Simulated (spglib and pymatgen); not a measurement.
Cr(Te2Rh)2 in C2/m

Space group C2/m (No. 12); a = 13.157 Å, b = 4.103 Å, c = 7.070 Å, α = γ = 90.00°, β = 121.89°

```json
[
 {"atom": "Cr", "site": "2a", "symmetry": "2/m", "x": "0.0000", "y": "0.0000", "z": "0.0000"},
 {"atom": "Te", "site": "4i", "symmetry": "m", "x": "0.3678", "y": "0.0000", "z": "0.0349"},
 {"atom": "Te", "site": "4i", "symmetry": "m", "x": "0.1295", "y": "0.0000", "z": "0.4660"},
 {"atom": "Rh", "site": "4i", "symmetry": "m", "x": "0.2533", "y": "0.0000", "z": "0.2627"}
]
```

### Question
Expand the sites to the full conventional cell.

### Answer
14 atoms, in fractional coordinates:

```tsv
atom	x	y	z
Cr	0.0000	0.0000	0.0000
Cr	0.5000	0.5000	0.0000
Te	0.1322	0.5000	0.9651
Te	0.3678	0.0000	0.0349
Te	0.6322	0.0000	0.9651
Te	0.8678	0.5000	0.0349
Te	0.1295	0.0000	0.4660
Te	0.3705	0.5000	0.5340
Te	0.6295	0.5000	0.4660
Te	0.8705	0.0000	0.5340
Rh	0.2467	0.5000	0.7373
Rh	0.2533	0.0000	0.2627
Rh	0.7467	0.0000	0.7373
Rh	0.7533	0.5000	0.2627
```

Structure: Materials Project mp-1077939, relaxed with DFT. (spglib and pymatgen; tolerance 0.01 Å.)
